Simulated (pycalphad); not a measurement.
Computed with pycalphad from the COST 507 light-alloy database (1999), at 1 atm. These are 1990s assessments: newer ones move some temperatures and phases.

Molar enthalpy of Al-3.413Zn-1.953Sn (wt.%) in equilibrium (SER reference):

```csv
T (°C),H (kJ/mol),phases
827,34.31,LIQUID
777,32.72,LIQUID
727,31.14,LIQUID
677,29.55,LIQUID
652,28.76,LIQUID
627,18.35,FCC_A1 + LIQUID
577,15.83,FCC_A1 + LIQUID
527,14.16,FCC_A1 + LIQUID
477,12.61,FCC_A1 + LIQUID
427,11.10,FCC_A1 + LIQUID
377,9.63,FCC_A1 + LIQUID
327,8.20,FCC_A1 + LIQUID
277,6.80,FCC_A1 + LIQUID
227,5.43,FCC_A1 + LIQUID
202,4.73,FCC_A1 + BCT_A5
177,4.06,FCC_A1 + BCT_A5
127,2.76,FCC_A1 + BCT_A5
77,1.46,FCC_A1 + BCT_A5 + HCP_ZN
```

Cooling from 652 °C to 202 °C, across the freezing range, releases 24.0 kJ/mol, or 859 J/g. The slope is 32 J/(mol K) in the liquid and 27 J/(mol K) just below the solidus, where it includes any heat of precipitation. Liquidus 652 °C, solidus 219 °C. Changes were sought between steps of 25 K, so a narrower field can be missed.

FCC_A1 is fcc; HCP_ZN is hcp (Zn); BCT_A5 is bct (Sn).
